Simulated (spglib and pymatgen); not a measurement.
Simulated powder pattern, Co Kα, λ = 1.79026 Å (kinematic, ideal powder, no thermal factors, no anomalous dispersion; the 14 strongest lines at most, above 1 %, up to 2θ = 90°):

```json
[
 {"2θ (°)": "33.26", "I/Imax (%)": "6.3"},
 {"2θ (°)": "39.81", "I/Imax (%)": "46"},
 {"2θ (°)": "43.27", "I/Imax (%)": "81"},
 {"2θ (°)": "46.30", "I/Imax (%)": "13"},
 {"2θ (°)": "47.03", "I/Imax (%)": "100"},
 {"2θ (°)": "47.99", "I/Imax (%)": "67"},
 {"2θ (°)": "49.15", "I/Imax (%)": "13"},
 {"2θ (°)": "54.78", "I/Imax (%)": "7.0"},
 {"2θ (°)": "67.53", "I/Imax (%)": "6.2"},
 {"2θ (°)": "72.28", "I/Imax (%)": "8.2"},
 {"2θ (°)": "74.67", "I/Imax (%)": "33"},
 {"2θ (°)": "77.41", "I/Imax (%)": "23"},
 {"2θ (°)": "81.36", "I/Imax (%)": "29"},
 {"2θ (°)": "85.84", "I/Imax (%)": "24"}
]
```

**Question.** To which candidate does the pattern belong?
A) ZrMn2, P6₃/mmc (No. 194), a = b = 5.2580 Å, c = 8.6090 Å, α = β = 90.00°, γ = 120.00°
B) ZrSi2, Cmcm (No. 63), a = 3.6835 Å, b = 14.8711 Å, c = 3.6732 Å, α = β = γ = 90.00°
C) MnGe, P2₁3 (No. 198), a = b = c = 4.7250 Å, α = β = γ = 90.00°
D) ZrGe, Pnma (No. 62), a = 7.0961 Å, b = 3.9151 Å, c = 5.4127 Å, α = β = γ = 90.00°

**Answer.** A, ZrMn2, P6₃/mmc (No. 194), a = b = 5.2580 Å, c = 8.6090 Å, α = β = 90.00°, γ = 120.00°

Other candidates: MnGe, DFT-relaxed, Materials Project mp-1078464; ZrGe, DFT-relaxed, Materials Project mp-1025513; ZrSi2, DFT-relaxed, Materials Project mp-1515.

Structure: Materials Project mp-1014, relaxed with DFT. Worked out with spglib and pymatgen to 0.01 Å.
